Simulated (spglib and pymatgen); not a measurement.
Cs$_{2}$LiTmCl$_{6}$: one structure

The cell below is in an arbitrary setting: basis, origin, orientation and order of atoms are not standard.

```xyz
10
Lattice="0.0000 -5.2086 -5.2086 0.0000 -10.4171 0.0000 -5.2086 -5.2086 -10.4171" Properties=species:S:1:pos:R:3 pbc="T T T"
Cl    -0.4099   -10.6953    -3.0692
Cl    -3.0041   -10.6953   -10.8920
Cl    -3.0041   -15.9039   -10.8720
Cl    -3.0041    -8.0810    -8.2778
Cl    -3.0041   -13.3096    -8.2778
Cl    -0.3899    -5.4867    -3.0692
Cs    -0.3999   -13.2996    -5.6735
Cs    -0.3999    -8.0910    -5.6735
Li    -3.0041   -10.6953    -8.2778
Tm    -3.0041    -5.4867    -8.2778
```

Problem. What is the symmetry of this crystal? Give space group, standard cell and sites.

Solution. Cubic, point group m-3m, Pearson symbol cF40; the primitive cell holds 10 atoms. Sites, in one of the equivalent choices of origin:

Space group Fm-3m (No. 225); a = b = c = 10.4171 Å, α = β = γ = 90.00°

```tsv
atom	site	symmetry	x	y	z
Cs	8c	-43m	0.2500	0.2500	0.2500
Li	4b	m-3m	0.5000	0.5000	0.5000
Tm	4a	m-3m	0.0000	0.0000	0.0000
Cl	24e	4m.m	0.0000	0.0000	0.2490
```

Coordinates from mp-1112998 of the Materials Project (computed, not measured). Analysis: spglib and pymatgen, 0.01 Å.
